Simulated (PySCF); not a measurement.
Gas-phase reaction: B₂H₆ + 2 BHF₂ ⇌ 4 BH₂F

Method: PySCF energies plus ideal-gas RRHO corrections (1 bar). † marks an energy on the PBE0/def2-TZVP geometry and frequencies; other levels use their own. CCSD(T) freezes the core. 6-31G* has spherical d functions here. All species are closed-shell singlets. B3LYP is the form with VWN-RPA correlation. BH₂F: computed as isolated molecules; such fragments, hydroxides, amides, oligomers or adducts are transient or little studied in the gas. CCSD(T) isn't extrapolated to the basis-set limit; its ΔH°(298 K) is 183.7 kJ in def2-SVP and 192.7 kJ in def2-TZVPP. The harmonic model lacks anharmonicity and excited electronic states, which grow with temperature; levels with a mode under 35 cm⁻¹ are left out.

```csv
level,"ΔE electronic, kJ","ΔH°(298 K), kJ","ΔS°(298 K), J/K","ΔG°(1400 K), kJ"
B3LYP/6-31G*,186,172,169,-61
CCSD(T)/def2-TZVPP†,208,193,169,-40
HF/6-31G*,127,112,171,-126
HF/def2-TZVP†,128,113,169,-120
r2SCAN/def2-TZVP†,236,221,169,-12
```
ΔH° is lowest at HF/6-31G* and highest at r2SCAN/def2-TZVP†. No reference value is set beside these.
